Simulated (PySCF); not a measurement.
dichlorodifluoromethane (CCl2F2), SMILES FC(F)(Cl)Cl.

Geometry optimised at PBE-D3(BJ)/def2-SVP.

All values below come from PBE/def2-TZVP (PySCF).

Symmetry labels are those of the subgroup C2v that the program uses (full group C2v).

**Question.** List the valence orbital energies around the gap with their symmetry. (The exact figures need the calculation; the answer reports its results.)

**Answer.** 
| orbital | symmetry | energy (eV) |
|---|---|---|
| HOMO−7 | A2 | -11.41 |
| HOMO−6 | A1 | -11.28 |
| HOMO−5 | B2 | -10.82 |
| HOMO−4 | B1 | -9.84 |
| HOMO−3 | A1 | -9.04 |
| HOMO−2 | B2 | -8.64 |
| HOMO−1 | A2 | -8.23 |
| HOMO | B1 | -7.94 |
| LUMO | A1 | -2.06 |
| LUMO+1 | B1 | -0.73 |
| LUMO+2 | B2 | 1.04 |
| LUMO+3 | A1 | 1.65 |
